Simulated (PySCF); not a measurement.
Gas-phase reaction: 2 SiHF3 ⇌ 2 SiH + 3 F2

Energies from PySCF (xtb for GFN2), thermal terms from the rigid-rotor harmonic-oscillator model, ideal gas at 1 bar. The comparison is the NASA 1993 polynomial table, which mixes measured and estimated data. † marks an energy on the PBE0/def2-TZVP geometry and frequencies; other levels use their own. 6-31G* has spherical d functions here. Open shells (unrestricted): SiH (multiplicity 2, electronic degeneracy 4); the rest are closed-shell singlets. GFN2 has no spin-polarisation term. Spin-orbit splitting is ignored; it lowers the true energy and changes the entropy of SiH. B3LYP is the form with VWN-RPA correlation. The harmonic model lacks anharmonicity and excited electronic states, which grow with temperature; levels with a mode under 35 cm⁻¹ are left out. The table's entry may be an old estimate for SiHF3, SiH (not checked at source).

log10 K (1 bar standard state):

| T (K) | table | B3LYP/6-31G* | B3LYP/def2-TZVP† | GFN2-xTB |
|---|---|---|---|---|
| 500 | -306.0 | -283.2 | -294.6 | -267.7 |
| 800 | -182.3 | -168.2 | -175.3 | -158.8 |
| 1000 | -141.1 | -129.9 | -135.6 | -122.6 |
| 1400 | -94.1 | -86.2 | -90.3 | -81.2 |
| 2000 | -58.9 | -53.5 | -56.5 | -50.3 |
Ten kJ in ΔG° is worth 1.04 decades in K at 500 K and 0.26 at 2000 K.
